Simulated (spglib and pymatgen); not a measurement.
In(MoSe)$_{3}$ structure problem

An unreduced description of a crystal follows.

```xyz
14
Lattice="-1.4980 -0.4059 -4.2410 7.7711 -5.4539 -2.2230 -15.9191 1.2222 5.5061" Properties=species:S:1:pos:R:3 pbc="T T T"
In     1.5056    -4.6716    -2.2879
In    -9.8560    -4.0598    -0.7377
Mo   -12.5307    -0.5305    -0.1307
Mo    -3.5907    -2.7471    -0.6720
Mo   -12.9276     0.6647     2.2996
Mo    -3.1938    -3.9423    -3.1023
Mo    -5.6957    -3.4749    -2.2633
Mo   -10.4257     0.1973     1.4606
Se    -1.1174    -3.2438    -1.4981
Se    -4.1193    -1.4744    -3.0115
Se   -10.0679    -0.9857    -0.9571
Se   -15.0040    -0.0338     0.6954
Se    -6.0536    -2.2919     0.1544
Se   -12.0021    -1.8033     2.2089
```

Q: What is the symmetry of this crystal? Give space group, standard cell and sites.

A: Hexagonal, point group 6/m, Pearson symbol hP14; the primitive cell holds 14 atoms. Sites, in one of the equivalent choices of origin:

Space group P6₃/m (No. 176); a = 9.751 Å, b = 9.751 Å, c = 4.516 Å, α = 90.00°, β = 90.00°, γ = 120.00°

```
atom  site  symmetry       x       y       z
----  ----  --------  ------  ------  ------
In      2c      -6..  0.3333  0.6667  0.2500
Mo      6h       m..  0.1673  0.0189  0.2500
Se      6h       m..  0.2918  0.3311  0.2500
```

Coordinates from mp-1104518 of the Materials Project (computed, not measured). (spglib and pymatgen; tolerance 0.01 Å.)
